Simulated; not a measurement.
Input (B3LYP-D3(BJ)/def2-TZVP):

Input for the program:
```yaml
crystal:
  periodic: [false, false, false]
  atoms:
    - {symbol: Re, position_ang: [-0.07803520, -0.00028524, -0.03926714]}
    - {symbol: O, position_ang: [-1.20969246, -1.19906628, 0.01918749]}
    - {symbol: O, position_ang: [-0.19621678, 1.47944264, -0.75886571]}
    - {symbol: F, position_ang: [1.49806475, -0.35327549, 0.79426394]}
basis:
  gaussian:
    orbitals: def2-TZVP
hamiltonian:
  xc: b3lyp
  dispersion: d3bj
magnetization: {spin_polarized: true, initial_magnetization: 2}
relax: {f_tol: 0.002, max_steps: 150}
```

End of the output:

```
reference -8946.88044410 eV, -328.7917919072 hartree; 21, 19 occupied and 112, 114 virtual orbitals, 835 factors
relax step   6: F+E_penalty+E_count = -8947.00479330 eV  Δ(F+E_penalty+E_count) = -1.671e-6 eV  max|allowed force component| = 6.640e-5 eV/Å  Δτ_max = 0.0003 Å  (44 SCF iters, accepted)
integrals: 0.05 GiB planned
835 factors; their error is unknown
mean field: 0.59 GiB planned
mean field evaluation 64: about -8946.8547 eV, gradient 3.4e-1 eV
mean field -8946.88023860 eV, -328.7917843555 hartree, gradient 1.4e-5 eV, S^2 2.005627; 3 other end points of the search recorded, 0 dependent functions left out
the calculation of the forces begins
reference -8946.88044410 eV, -328.7917919072 hartree; 21, 19 occupied and 112, 114 virtual orbitals, 835 factors
Total energy: -8947.00499879 eV, -328.7963692077 hartree
Atom 0 at    -0.052547    -0.005718    -0.025844 Å, force    -0.000025     0.000066    -0.000011 eV/Å
Atom 1 at    -1.271983    -1.197459    -0.008196 Å, force     0.000016    -0.000031     0.000010 eV/Å
Atom 2 at    -0.250392     1.504112    -0.793210 Å, force     0.000003    -0.000003    -0.000008 eV/Å
Atom 3 at     1.589042    -0.374119     0.842568 Å, force     0.000006    -0.000033     0.000008 eV/Å
Dipole moment:     0.071458    -0.016047     0.037791 e Å
```

This is an excited triplet: at this geometry the singlet lies 0.31 eV lower at wB97M-V/def2-TZVPD.
